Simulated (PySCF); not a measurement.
Gas-phase reaction: B₂H₆ → 2 BH + 4 H

Computed with PySCF (xtb for GFN2) and rigid-rotor harmonic-oscillator thermochemistry at 1 bar. † marks an energy on the PBE0/def2-TZVP geometry and frequencies; other levels use their own. MP2 freezes the core. 6-31G* has spherical d functions here. Open shells (unrestricted): H (multiplicity 2); the rest are closed-shell singlets. GFN2 has no spin-polarisation term. B3LYP is the form with VWN-RPA correlation. MP2 isn't extrapolated to the basis-set limit.

HF/6-31G* gives ΔH°(298 K) = 1413 kJ.

Q: What do B3LYP/def2-TZVP†, GFN2-xTB, MP2/def2-TZVPP† give?

A: B3LYP/def2-TZVP†: 1739 kJ; GFN2-xTB: 2017 kJ; MP2/def2-TZVPP†: 1711 kJ. For scale, ΔH°(298 K) is 1413 kJ at this level, 1732 kJ at ωB97M-V/def2-TZVP†, and runs from 1403 to 2017 kJ over the 20 levels computed († marks an energy on the PBE0/def2-TZVP geometry).
